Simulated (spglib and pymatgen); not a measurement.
A powder of CeCoSi is tetragonal.

Simulated powder pattern, Ag Kα, λ = 0.560885 Å (kinematic, ideal powder, no thermal factors, no anomalous dispersion; the 18 strongest lines at most, above 1 %, up to 2θ = 30°):

```
2θ (°)  I/Imax (%)
------  ----------
9.27           100
11.31           33
12.25           56
12.35           80
14.12           24
14.73           90
16.02           65
18.54           34
20.28           41
20.52           32
21.42           29
22.74           23
25.91           12
25.95          9.7
26.14           31
26.28           15
26.87           14
27.20           28
```

Task: Assign Miller indices and find the cell.

Result: Centring P, a = b = 4.0243 Å, c = 6.8434 Å, α = β = γ = 90.00°. Lines: 9.27° (101), 11.31° (110), 12.25° (111), 12.35° (102), 14.12° (003), 14.73° (112), 16.02° (200), 18.54° (211), 20.28° (212), 20.52° (104), 21.42° (203), 22.74° (220), 25.91° (311), 25.95° (302), 26.14° (214), 26.28° (115), 26.87° (223), 27.20° (312). The structure behind the pattern has space group P4/nmm, origin choice 1 (No. 129); the lines alone need not fix it.

Coordinates from mp-1018660 of the Materials Project (computed, not measured). By spglib and pymatgen, symprec 0.01 Å.
